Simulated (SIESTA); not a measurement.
Band structure of NaMg6Cd (P1, 8 atoms in the cell).

```xyz
8
Lattice="5.2429 0.0000 0.0000 0.0000 3.2292 5.5526 0.0000 -3.2292 5.5526" Properties=species:S:1:pos:R:3 pbc="T T T"
Na     0.0590     0.0152     9.1798
Mg     0.1298    -1.5411     6.6131
Mg    -0.0854     1.6997     6.4715
Mg     0.0138    -0.1707     3.7013
Mg     2.6496    -1.5235     4.7144
Mg     2.5755     1.4526     4.6844
Mg     2.6023     0.0519     1.7397
Cd     2.5412     0.0158     7.3163
```

Computed with SIESTA 5.4.2 with GGA PBEsol, numerical atomic orbitals DZP, PseudoDojo PBEsol standard norm-conserving potentials (rewritten from UPF to PSML).

Settings: XC.functional = GGA; XC.authors = PBEsol; potentials = PseudoDojo PBEsol standard; PAO.BasisSize = DZP; PAO.EnergyShift = 0.01 Ry; MeshCutoff = 350 Ry; kgrid.MonkhorstPack = 3 3 3; OccupationFunction = MP; OccupationMPOrder = 0; ElectronicTemperature = 2320.9 K; MaxSCFIterations = 150; SCF.Mixer.Method = Broyden; SCF.Mixer.Weight = 0.2; SCF.Mixer.History = 6.

The starting cell comes from a database of computed structures (which also holds hypothetical and non-ambient phases and stackings), without a prior relaxation at this level. Its atoms were displaced at random from the sites of space group no. 38. Values carry the incompleteness of an atom-centred basis.

Levels in eV from the Fermi level, bands 42 to 47:
| point | 42 | 43 | 44 | 45 | 46 | 47 |
|---|---|---|---|---|---|---|
| Γ | -1.96 | -1.63 | -1.58 | -1.33 | -0.73 | 2.56 |
| X | -0.44 | -0.34 | -0.26 | -0.13 | 0.21 | 0.40 |
| S | -0.66 | -0.20 | -0.16 | 0.17 | 1.27 | 1.41 |
| R | -2.31 | -1.90 | -1.68 | -1.19 | 2.33 | 2.65 |
| A | -3.80 | -2.86 | 0.36 | 0.57 | 0.78 | 1.24 |
| Z | -1.26 | -1.12 | -0.92 | -0.71 | -0.55 | -0.19 |
| Y | -0.76 | -0.27 | -0.09 | 0.32 | 1.34 | 1.41 |
| X1 | -0.44 | -0.34 | -0.26 | -0.13 | 0.21 | 0.40 |
| A1 | -3.80 | -2.86 | 0.36 | 0.57 | 0.78 | 1.24 |
| T | -2.28 | -2.17 | -1.50 | -1.39 | 2.45 | 2.73 |

Bands cross the Fermi level along this path, so the cell is metallic at this level.

Higher empty bands are left out: an atom-centred basis made for the valence describes them poorly.
